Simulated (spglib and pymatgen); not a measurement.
This cell was written in a non-standard basis with a shifted origin.

```
BaTeMo2O9
1.0
   -3.84589    -7.45362    10.00555
    2.36946     4.73238     9.29970
   -2.45750     1.81008     8.47719
Ba Mo O Te
2 4 18 2
Direct
  0.58533   0.95341   0.21833
  0.08533   0.89521   0.90753
  0.56193   0.42801   0.06513
  0.88133   0.18681   0.07953
  0.38133   0.25381   0.86233
  0.06193   0.37381   0.15433
  0.40693   0.47551   0.10013
  0.54123   0.63661   0.32073
  0.93483   0.52491   0.16553
  0.85683   0.23461   0.86523
  0.09723   0.65211   0.40233
  0.59723   0.22031   0.67593
  0.40093   0.20261   0.66013
  0.71673   0.56861   0.62323
  0.43483   0.02271   0.56233
  0.90693   0.01631   0.73933
  0.68203   0.79531   0.70213
  0.73683   0.36741   0.09403
  0.23683   0.78421   0.42583
  0.21673   0.54281   0.97703
  0.35683   0.15701   0.17463
  0.18203   0.24671   0.03693
  0.90093   0.27721   0.20333
  0.04123   0.12381   0.98153
  0.31803   0.79741   0.12443
  0.81803   0.51661   0.07063
```

Task: Find the space group, the conventional cell and the occupied Wyckoff positions.

Result: Monoclinic, point group 2, Pearson symbol mP26; the primitive cell holds 26 atoms. Sites, in one of the equivalent choices of origin:

Space group P2₁ (No. 4); a = 5.7023 Å, b = 7.5871 Å, c = 9.0099 Å, α = γ = 90.00°, β = 90.45°

```
atom  site  symmetry       x       y       z
----  ----  --------  ------  ------  ------
Ba      2a         1  0.2791  0.2530  0.0655
Te      2a         1  0.6096  0.4857  0.4173
Mo      2a         1  0.7835  0.0490  0.3251
Mo      2a         1  0.2229  0.7296  0.2325
O       2a         1  0.7112  0.0245  0.1341
O       2a         1  0.0064  0.2089  0.3240
O       2a         1  0.0243  0.3497  0.6431
O       2a         1  0.2371  0.8844  0.0860
O       2a         1  0.2873  0.5686  0.4411
O       2a         1  0.5341  0.2649  0.3291
O       2a         1  0.5416  0.4045  0.6243
O       2a         1  0.5011  0.6025  0.1973
O       2a         1  0.0204  0.5746  0.1600
```

The structure is the DFT-relaxed one (GGA, GGA+U or r2SCAN) of Materials Project entry mp-19049. By spglib and pymatgen, symprec 0.01 Å.
